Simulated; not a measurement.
DFT, PBE, plane waves, the program's default PAW files: unreconstructed Si(100) slab of 4 layers, 2x2, N adatom, atoms displaced (Si16N), unrelaxed, 17 atoms. Basis and mesh were picked for this test and aren't claimed converged.

```json
{
 "cell": "7.68, 7.68, 25.67 Å; 90, 90, 90°",
 "distance_to_the_nearest_atom": "2.06 to 2.39 Å",
 "task": "single point",
 "k mesh": "4×4×1",
 "hamiltonian.xc": "pbe",
 "kind_of_files": "paw",
 "scf.occupations.method": "fermi_dirac",
 "scf.occupations.width": "0.2 eV",
 "output.forces": "true",
 "binding of workers (--pin)": "off",
 "k-point pools (--kpoint-pools)": "1",
 "memory maximum (--max-ram)": "8GiB",
 "accuracy": "medium (default)",
 "basis.precision": "auto (default)",
 "basis.xc_grid": "2 (default)",
 "scf.eigensolver.kind": "auto (default)",
 "scf.convergence.dr2_threshold": "1e-07 (default)",
 "scf.lower_state_search": "light (default)",
 "k-points after symmetry": "10",
 "bands_at_the_start": "57",
 "electrons": "69",
 "plane waves at Γ": "29577",
 "cutoff (eV)": "420",
 "FFT grid": "54×54×180",
 "symmetry_operations": "1"
}
```

Settings of this run: scf.mixing.algorithm = auto, scf.mixing.preconditioner = kerker_dos, scf.algorithm = auto; 4 threads.

| iteration | dr2 (eV) | Hψ |
|---|---|---|
| 1 | 1.23e-1 | 3882 |
| 2 | 2.33e-2 | 729 |
| 3 | 3.42e-2 | 884 |
| 4 | 4.34e-1 | 930 |
| 5 | 1.21e-3 | 922 |
| 6 | 1.05e-3 | 977 |
| 7 | 6.09e-4 | 570 |
| 8 | 3.13e-4 | 570 |
| 9 | 3.53e-4 | 570 |
| 10 | 1.02e-4 | 570 |
| 11 | 8.46e-5 | 571 |
| 12 | 5.48e-5 | 623 |
| 13 | 2.74e-5 | 580 |
| 14 | 7.09e-5 | 684 |
| 15 | 1.12e-5 | 653 |
| 16 | 8.31e-6 | 699 |
| 17 | 3.71e-6 | 641 |
| 18 | 1.52e-6 | 713 |
| 19 | 3.00e-6 | 692 |
| 20 | 1.43e-6 | 663 |
| 21 | 1.52e-6 | 618 |
| 22 | 4.81e-7 | 705 |
| 23 | 9.46e-7 | 659 |
| 24 | 3.29e-7 | 755 |
| 25 | 1.46e-6 | 746 |
| 26 | 3.06e-7 | 570 |
| 27 | 6.37e-7 | 725 |
| 28 | 5.65e-7 | 570 |
| 29 | 7.51e-8 | 1981 |

It converged after 29 SCF iterations (all cycles of the run, searches included).

Problem. Which change of one setting makes this cycle converge in far fewer steps?

Solution. Several could match; the one computed here: scf.mixing.preconditioner = auto (default) (8 SCF iterations (all cycles of the run, searches included)) or scf.mixing.preconditioner = ldos (8 SCF iterations (all cycles of the run, searches included)), all else kept. The other changes of this size gave: scf.mixing.preconditioner = local_kerker (13); scf.mixing.preconditioner = none (15); scf.mixing.preconditioner = kerker (33). The first change moves the result by: energy under 0.001 meV/atom, forces (largest component) 0.056 meV/Å. Counts are of single runs.

Keys are those of the program.
